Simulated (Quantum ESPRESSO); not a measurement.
# Quadrupole interaction in Rb$_{3}$ScCl$_{6}$

```xyz
10
Lattice="0.0000 5.5393 5.5393 5.5393 0.0000 5.5393 5.5393 5.5393 0.0000" Properties=species:S:1:pos:R:3 pbc="T T T"
Rb     8.3089     8.3089     8.3089
Rb     2.7696     2.7696     2.7696
Rb     5.5393     5.5393     5.5393
Sc     0.0000     0.0000     0.0000
Cl     2.4830     5.5393     5.5393
Cl     8.5955     5.5393     5.5393
Cl     5.5393     2.4830     5.5393
Cl     5.5393     8.5955     5.5393
Cl     5.5393     5.5393     2.4830
Cl     5.5393     5.5393     8.5955
```
Geometry: a computed entry of the Materials Project; it was not checked against measured cells. It is Rb3ScCl6 in Fm-3m; whether this form has been observed was not checked. Stability against distortions was not tested. The run has no spin polarisation.

Convention: |Vzz| is the largest principal value, η_Q = (Vxx − Vyy)/Vzz, |C_Q| = |eQVzz/h|. Cores are frozen. Against all-electron runs on small test molecules, this scheme's |Vzz| missed by −3 to −9 % on Cl. The structure is static (0 K, no zero-point motion).

Quadrupole moments taken as inputs (sizes, barn, from the tables of PySCF and pymatgen): ⁸⁵Rb 0.276, ⁴⁵Sc 0.22, ³⁵Cl 0.0817.

### Question
What do the calculations give at each independent site (field gradients by PBE PAW (JTH datasets; density from pw.x of a modified build of Quantum ESPRESSO, gradients reconstructed from it by a script), 25 Ha, k-mesh 4×4×4 through Γ)?

### Answer
```csv
site,site symmetry,Vzz (a.u.),η_Q,∣C_Q∣ (MHz)
"Rb1 (atoms 1, 2)",-43m,0,–,0 (⁸⁵Rb)
Rb2 (atom 3),m-3m,0,–,0 (⁸⁵Rb)
Sc (atom 4),m-3m,0,–,0 (⁴⁵Sc)
"Cl (atoms 5, 6, 7, 8, 9, 10)",4mm,0.431,0.00,8.27 (³⁵Cl)
```
